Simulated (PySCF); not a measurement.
Computed IR spectrum (relative IR intensity) of a molecule C₂H₉NOSi₂. Geometry: PBE0-D3(BJ)/def2-SVP. One conformer was computed; it need not be the lowest. Calculation: PBE0-D3(BJ)/def2-SVP in PySCF. Frequencies are harmonic and unscaled.

Lines under 2 % of the strongest are left out, and lines within 2 cm⁻¹ are merged.

ν (cm⁻¹): 263 (m), 286 (m), 332 (w), 389 (s), 427 (m), 525 (w), 661 (vw), 681 (m), 699 (vw), 739 (s), 794 (m), 856 (s), 888 (m), 922 (s), 941 (vs), 951 (w), 984 (w), 1129 (vs), 1190 (s), 1293 (vw), 1384 (w), 1413 (w), 1544 (m), 2214 (s), 2228 (s), 2237 (vs), 3013 (m), 3066 (vw), 3093 (m), 3141 (vw), 3612 (m), 3713 (m) (against the strongest line: vs over 80 %, s over 45 %, m over 15 %, w over 4 %, vw less)

**Question.** Identify the compound among the candidates.
A) N[Si@H]1OCC[SiH2]1
B) C[SiH2]/N=C/O[SiH3]
C) N[C@@H]1[SiH2]C[Si@H]1O
D) CN[Si@@H]1C[SiH2]O1

**Answer.** A, N[Si@H]1OCC[SiH2]1
